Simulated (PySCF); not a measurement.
Gas-phase reaction: 2 AlCl2OH ⇌ 2 Al + O2 + 2 Cl + 2 HCl

Energies from PySCF (xtb for GFN2), thermal terms from the rigid-rotor harmonic-oscillator model, ideal gas at 1 bar. † marks an energy on the PBE0/def2-TZVP geometry and frequencies; other levels use their own. MP2 freezes the core. Open shells (unrestricted): Al (multiplicity 2), O2 (multiplicity 3), Cl (multiplicity 2); the rest are closed-shell singlets. GFN2 has no spin-polarisation term. Spin-orbit splitting is ignored; it lowers the true energy and changes the entropy of Al, Cl. AlCl2OH: computed as isolated molecules; such fragments, hydroxides, amides, oligomers or adducts are transient or little studied in the gas. MP2 isn't extrapolated to the basis-set limit. Warning, point group unlike the PBE0 one: AlCl2OH (GFN2-xTB).

| level | ΔH°(298 K), kJ |
|---|---|
| BLYP/def2-TZVP† | 1998 |
| GFN2-xTB | 2877 |
| MP2/def2-SVP† | 2106 |
| PBE/def2-SVP | ___ |
| LDA/def2-TZVP† | ___ |
| ωB97M-V/def2-TZVP† | ___ |

Task: Complete the blanks.

Result: 
- PBE/def2-SVP, ΔH°(298 K), kJ: 2055
- LDA/def2-TZVP†, ΔH°(298 K), kJ: 2290
- ωB97M-V/def2-TZVP†, ΔH°(298 K), kJ: 2163
